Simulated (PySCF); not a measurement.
**Computed properties of C₃H₉Al, SMILES C[CH](C)[AlH2]**

Al(H)2(iPr) (C3H9Al), SMILES C[CH](C)[AlH2]. Geometry optimised at ωB97X-D3(BJ)/def2-SVP. The structure was generated by enumeration; whether it is a known compound was not checked. One conformer was computed; it need not be the lowest. All values are computed for the isolated molecule unless a solvent is named; none is compared with measurement here.

**Structure.** The optimised structure has Cs symmetry. All 33 harmonic modes at ωB97X-D3(BJ)/def2-SVP (PySCF) are real, so it is a minimum. With heavy atoms numbered as in [AlH2:1][CH:4]([CH3:5])[CH3:6], the shortest bond between them is C4–C5 at 1.537 Å and the longest Al1–C4 at 1.970 Å.

**Vibrations.** The strongest infrared lines (harmonic, unscaled, degenerate partners summed) lie at 807 cm⁻¹ (337 km/mol, H 93 %), 1936 cm⁻¹ (286 km/mol, H 95 %), 635 cm⁻¹ (197 km/mol, H 67 %, C 17 %, Al 16 %). The softest mode is at 54 cm⁻¹ and the zero-point energy is 66.7 kcal/mol.

**Electronic structure.** ωB97X/def2-TZVP (PySCF) places the frontier levels at -9.55 and 0.49 eV, a gap of 10.04 eV, and gives a dipole moment of 0.70 D and a mean polarisability of 64.8 bohr³. PBE/def2-TZVP (PySCF) at the same geometry gives -5.99 and -2.15 eV, so its gap is 6.20 eV narrower. An orbital gap is neither the optical nor the fundamental gap.

**Excitations.** TDDFT-CAM-B3LYP/def2-SVPD (PySCF) has S1 at 4.61 eV (269 nm, f = 0.002, dark); the most intense of the 10 singlets computed lies at 7.82 eV (f = 0.20). T1 (TDA) is at 4.30 eV. TDDFT-PBE/def2-SVPD (PySCF) puts S1 at 3.92 eV. No vertical singlet excitation falls in the visible range (under 3.1 eV).

**NMR.** GIAO shifts at PBE0/pcSseg-1 (PySCF) (non-relativistic, atoms alike by connectivity averaged): ¹³C from 21.0 to 22.8 ppm against TMS; ¹H from 0.4 to 5.7 ppm against TMS.
